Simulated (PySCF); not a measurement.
Gas-phase reaction: N + 2 O = NO2

Energies from PySCF, thermal terms from the rigid-rotor harmonic-oscillator model, ideal gas at 1 bar. The comparison is the NASA 1993 polynomial table, which mixes measured and estimated data. † marks an energy on the PBE0/def2-TZVP geometry and frequencies. CCSD(T) freezes the core. Open shells (unrestricted): N (multiplicity 4), O (multiplicity 3, electronic degeneracy 9), NO2 (multiplicity 2). Spin-orbit splitting is ignored; it lowers the true energy and changes the entropy of O. B3LYP is the form with VWN-RPA correlation. CCSD(T) isn't extrapolated to the basis-set limit; its ΔH°(298 K) is -828.0 kJ in def2-SVP and -871.7 kJ in def2-TZVPP. The harmonic model lacks anharmonicity and excited electronic states, which grow with temperature; levels with a mode under 35 cm⁻¹ are left out.

ΔH° and ΔS° at 298 K: table -937 kJ, -235 J/K; B3LYP/def2-TZVP† -957 kJ, -237 J/K; BLYP/def2-TZVP† -1045 kJ, -237 J/K; CCSD(T)/def2-SVP† -828 kJ, -237 J/K; CCSD(T)/def2-TZVPP† -872 kJ, -237 J/K.

### Question
With the heat capacities included, give log10 K at 600, 800, 1200, 1600, 2000 K for each.

### Answer
```
T (K)  table  B3LYP/def2-TZVP†  BLYP/def2-TZVP†  CCSD(T)/def2-SVP†  CCSD(T)/def2-TZVPP†
-----  -----  ----------------  ---------------  -----------------  -------------------
600     69.0              70.7             78.4               59.5                 63.3
800     48.5              49.7             55.5               41.3                 44.1
1200    27.8              28.6             32.5               23.0                 24.9
1600    17.5              18.0             20.9               13.8                 15.2
2000    11.2              11.7             14.0                8.3                  9.4
```
Ten kJ in ΔG° is worth 0.87 decades in K at 600 K and 0.26 at 2000 K. Holding ΔH° and ΔS° at their 298 K values would give 12.2 (table), 12.6 (B3LYP/def2-TZVP†), 14.9 (BLYP/def2-TZVP†) at 2000 K.
